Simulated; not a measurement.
Trial structure: BH3(SMe2), multiplicity 3.

```xyz
13

B      1.3587     0.3277     1.0513
H      1.9756    -0.5591     1.3365
H      1.7024     0.8564     0.0038
H      1.1532     1.0891     1.9416
C     -0.1012    -1.3858    -0.8353
S     -0.3956    -0.4438     0.6716
C     -1.2663     1.0120    -0.1193
H      0.4345    -0.8164    -1.5502
H     -1.0402    -1.7230    -1.2567
H      0.4761    -2.2458    -0.4966
H     -0.6143     1.4518    -0.8634
H     -1.4636     1.7464     0.6535
H     -2.2193     0.6905    -0.5368
```
Charge 0, spin multiplicity 3.

Method: PBE0/def2-TZVP, unrestricted.

After 104 energy evaluations the energy has fallen by 3.01 eV and it ends as a complex of CH6BS + CH3 (closest contact H8···H12 2.7 Å). Against the intended bonding: No longer counted as bonds: S6–C7 (1.87 → 4.79 Å). The end point (C1): minimum of the loosely bound pieces.

Final geometry:
```xyz
13

B      1.4381     0.0376     1.3697
H      1.7735     0.4669     0.2918
H      0.3899     0.6123     1.7182
H      2.2161     0.0547     2.2878
C      0.0099    -1.7310    -0.3941
S      0.7356    -1.6661     1.2372
C     -1.5459     1.8414    -1.0842
H     -0.5548    -0.8132    -0.5693
H     -0.6340    -2.6048    -0.4787
H      0.8167    -1.7861    -1.1277
H     -1.4957     1.9095    -2.1614
H     -0.6425     1.9047    -0.4944
H     -2.5070     1.7741    -0.5950
```

At this level the state lies 3.10 eV above the end found at multiplicity 1. At the end point <S²> = 2.01. Which piece holds the spin is not read from the run. Distances between the pieces and their soft modes are only loosely converged. Bonds are judged by distance (1.2 times the sum of covalent radii, 1.32 for bridging hydrogen, 1.5 where pieces are held stiffly; atoms across a flat four-ring of two O, N, S or halogen bridges, and doubly bridged s-block atoms, are not joined).
